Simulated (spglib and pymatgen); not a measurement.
Nb₃Si₂ in P4/mbm

```cif
data_Nb6Si4
_chemical_formula_sum 'Nb6 Si4'
_space_group_name_H-M_alt 'P4/mbm'
_space_group_IT_number 127
_space_group_name_Hall '-P 4 2ab'
_cell_length_a 6.74561
_cell_length_b 6.74561
_cell_length_c 3.52141
_cell_angle_alpha 90.000
_cell_angle_beta 90.000
_cell_angle_gamma 90.000
loop_
_atom_site_label
_atom_site_type_symbol
_atom_site_symmetry_multiplicity
_atom_site_Wyckoff_symbol
_atom_site_fract_x
_atom_site_fract_y
_atom_site_fract_z
_atom_site_occupancy
Nb1 Nb 2 a 0.00000 0.00000 0.00000 1
Nb2 Nb 4 h 0.17145 0.32855 0.50000 1
Si1 Si 4 g 0.37273 0.12727 0.00000 1
```

Q: Decompose the zone-centre vibrations into irreducible representations and say which are IR or Raman active.

A: Point group 4/mmm, 10 atoms in the primitive cell, 30 modes. Γ = 2A1g + 2A2g + 2B1g + 2B2g + 2Eg + A1u + 3A2u + 2B1u + 6Eu. Acoustic: A2u + Eu. IR active: 2A2u + 5Eu. Raman active: 2A1g + 2B1g + 2B2g + 2Eg. Silent: 2A2g + A1u + 2B1u. (Labels as in phonopy's character tables, standard setting.)

The structure is the DFT-relaxed one (GGA, GGA+U or r2SCAN) of Materials Project entry mp-1078996. Analysis: spglib and pymatgen, 0.01 Å.
